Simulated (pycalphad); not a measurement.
Computed with pycalphad from the COST 507 light-alloy database (1999), at 1 atm. These are 1990s assessments: newer ones move some temperatures and phases. Amounts are mole fractions of atoms.

Question: Give the equilibrium state of Li-8.2Al-73Mg (at.%) at 400 K.

Answer: 
```
T = 400.00 K, P = 101325 Pa, N = 1 mol of atoms
G = -17611 J/mol, H = -1484 J/mol, S = 40.32 J/(mol K)  (SER reference)
chemical potentials (J/mol): Li -24748, Al -33895, Mg -13944
phase             fraction      x(Li)      x(Al)      x(Mg)
HCP_A3              0.8198     0.1193   0.000246     0.8804
ALLI                0.1802     0.5004     0.4539     0.0456
```

Question: Give the equilibrium state of Li-8.2Al-73Mg (at.%) at 750 K.

Answer: hcp, fraction 0.625, with 3.8 Al, 81.0 Mg at.%; liquid, fraction 0.375, with 15.5 Al, 59.7 Mg at.%.

Database names, with the compositions (at.%) that they take in these runs: ALLI: Li 50 Al 45 Mg 4-6. HCP_A3 is hcp.
